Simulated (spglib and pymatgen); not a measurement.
```yaml
crystal:
  lattice:
    - [6.06502, 0.00000, 0.00000]
    - [0.00000, 5.18694, 0.00000]
    - [0.00000, 0.00000, 8.54296]
  atoms:
    - { symbol: Pb, position: [0.25494, 0.25000, 0.41607] }
    - { symbol: Pb, position: [0.74506, 0.75000, 0.58393] }
    - { symbol: Pb, position: [0.24506, 0.75000, 0.91607] }
    - { symbol: Pb, position: [0.75494, 0.25000, 0.08393] }
    - { symbol: C, position: [0.41174, 0.25000, 0.75789] }
    - { symbol: C, position: [0.58826, 0.75000, 0.24211] }
    - { symbol: C, position: [0.08826, 0.75000, 0.25789] }
    - { symbol: C, position: [0.91174, 0.25000, 0.74211] }
    - { symbol: O, position: [0.90921, 0.03413, 0.81825] }
    - { symbol: O, position: [0.09079, 0.96587, 0.18175] }
    - { symbol: O, position: [0.59079, 0.96587, 0.31825] }
    - { symbol: O, position: [0.40921, 0.03413, 0.68175] }
    - { symbol: O, position: [0.40921, 0.46587, 0.68175] }
    - { symbol: O, position: [0.59079, 0.53413, 0.31825] }
    - { symbol: O, position: [0.09079, 0.53413, 0.18175] }
    - { symbol: O, position: [0.90921, 0.46587, 0.81825] }
    - { symbol: O, position: [0.09633, 0.75000, 0.40902] }
    - { symbol: O, position: [0.90367, 0.25000, 0.59098] }
    - { symbol: O, position: [0.40367, 0.25000, 0.90902] }
    - { symbol: O, position: [0.59633, 0.75000, 0.09098] }
```

### Question
Convert this structure to an XYZ file.

### Answer

```xyz
20
Lattice="6.0650 0.0000 0.0000 0.0000 5.1869 0.0000 0.0000 0.0000 8.5430" Properties=species:S:1:pos:R:3 pbc="T T T"
Pb     1.5462     1.2967     3.5545
Pb     4.5188     3.8902     4.9885
Pb     1.4863     3.8902     7.8259
Pb     4.5787     1.2967     0.7170
C      2.4972     1.2967     6.4746
C      3.5678     3.8902     2.0683
C      0.5353     3.8902     2.2031
C      5.5297     1.2967     6.3398
O      5.5144     0.1770     6.9903
O      0.5506     5.0099     1.5527
O      3.5832     5.0099     2.7188
O      2.4819     0.1770     5.8242
O      2.4819     2.4164     5.8242
O      3.5832     2.7705     2.7188
O      0.5506     2.7705     1.5527
O      5.5144     2.4164     6.9903
O      0.5842     3.8902     3.4942
O      5.4808     1.2967     5.0487
O      2.4483     1.2967     7.7657
O      3.6168     3.8902     0.7772
```

Coordinates from mp-19893 of the Materials Project (computed, not measured). Worked out with spglib and pymatgen to 0.01 Å.
